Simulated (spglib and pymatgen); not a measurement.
**Sr₂Cu₆P₅ in I4/mmm**

Space group I4/mmm (No. 139); a = b = 4.1056 Å, c = 24.6300 Å, α = β = γ = 90.00°

```csv
atom,site,symmetry,x,y,z
Sr,4e,4mm,0.0000,0.0000,0.3511
Cu,8g,2mm.,0.0000,0.5000,0.0522
Cu,4d,-4m2,0.0000,0.5000,0.2500
P,2b,4/mmm,0.0000,0.0000,0.5000
P,4e,4mm,0.0000,0.0000,0.1038
P,4e,4mm,0.0000,0.0000,0.1983
```

Problem. Describe the stacking of atomic layers parallel to (100) and the surface mesh of an ideal cut.

Solution. Surface mesh 4.106 Å × 24.630 Å, angle 90.0°, area 101.12 Å². The stacking repeats (up to a lateral shift) every 2.053 Å. Layers (atoms within 0.1 Å grouped), per mesh:

```tsv
layer	height (Å)	atoms	gap to next (Å)
1	0.00	Cu6 P5 Sr2	2.05
```

Coordinates from mp-1104000 of the Materials Project (computed, not measured). By spglib and pymatgen, symprec 0.01 Å.
